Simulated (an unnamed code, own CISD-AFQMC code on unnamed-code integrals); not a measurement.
C2H2, SMILES `C#C` (excited triplet) (charge 0, multiplicity 3). This triplet is an excited state, 3.91 eV above the relaxed singlet at the level composite: frozen-core CCSD(T) with HF/cc-pVQZ and the correlation energy extrapolated as X^-3 from cc-pVTZ and cc-pVQZ, plus phaseless AFQMC minus CCSD(T) in cc-pVTZ // B3LYP-D3(BJ)/def2-TZVP (unnamed code).

Z-matrix (Å, degrees):
```
C
C 1 1.3238
H 1 1.0925 2 128.65
H 2 1.0925 1 128.65 3 0.00
```
Charge 0, spin multiplicity 3.

Frozen-core correlation energies in cc-pVDZ at a geometry from B3LYP-D3(BJ)/def2-TZVP, on an HF energy of -76.72961 Ha (<S^2> = 2.01). Wave-function levels are from the unnamed code, the walk from an own CISD-AFQMC code on the unnamed code integrals (time step 0.005/Ha, trial state from CCSD amplitudes, largest double 0.14).

```
level     correlation energy (mHa)
--------  ------------------------
MP2                         -207.3
CCSD                        -239.2
CCSD(T)                     -247.9
CCSDT(Q)                    -250.2
```

Question: What correlation energy does phaseless AFQMC give, and where does it lie among these levels?

Answer: -249.1 ± 0.4 mHa (one standard error). AFQMC minus each level: MP2 -41.8 mHa, CCSD -9.9 mHa, CCSD(T) -1.2 mHa, CCSDT(Q) +1.1 mHa.
